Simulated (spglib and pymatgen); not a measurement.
Space group Imma (No. 74); a = 7.4262 Å, b = 7.6218 Å, c = 10.7368 Å, α = β = γ = 90.00°

| atom | site | symmetry | x | y | z |
|---|---|---|---|---|---|
| Cs | 4e | mm2 | 0.0000 | 0.2500 | 0.6239 |
| V | 4a | 2/m.. | 0.0000 | 0.0000 | 0.0000 |
| Fe | 4c | .2/m. | 0.2500 | 0.2500 | 0.2500 |
| F | 4e | mm2 | 0.0000 | 0.7500 | 0.0663 |
| F | 4e | mm2 | 0.0000 | 0.2500 | 0.3250 |
| F | 16j | 1 | 0.1892 | 0.0468 | 0.1212 |

**Question.** How many optical modes are there at Γ, of which symmetry, and which show in IR and Raman spectra?

**Answer.** Point group mmm, 18 atoms in the primitive cell, 54 modes. Γ = 6Ag + 3B1g + 6B2g + 6B3g + 5Au + 10B1u + 9B2u + 9B3u. Acoustic: B1u + B2u + B3u. IR active: 9B1u + 8B2u + 8B3u. Raman active: 6Ag + 3B1g + 6B2g + 6B3g. Silent: 5Au. (Labels as in phonopy's character tables, standard setting.)

**Question.** State what symmetry allows for the dielectric, piezoelectric and elastic tensors.

**Answer.** 
- Point group = mmm
- Centre of inversion = yes
- Chiral (Sohncke) group = no
- Spontaneous polarisation = forbidden
- Dielectric tensor = 3 independent; non-zero ε11, ε22, ε33
- Piezoelectric tensor = all zero
- Elastic tensor = 9 independent; non-zero C11, C12, C13, C22, C23, C33, C44, C55, C66

(Cartesian frame: a along x, b in the xy plane; Voigt indices.)

The structure is the DFT-relaxed one (GGA, GGA+U or r2SCAN) of Materials Project entry mp-1228886. Worked out with spglib and pymatgen to 0.01 Å.
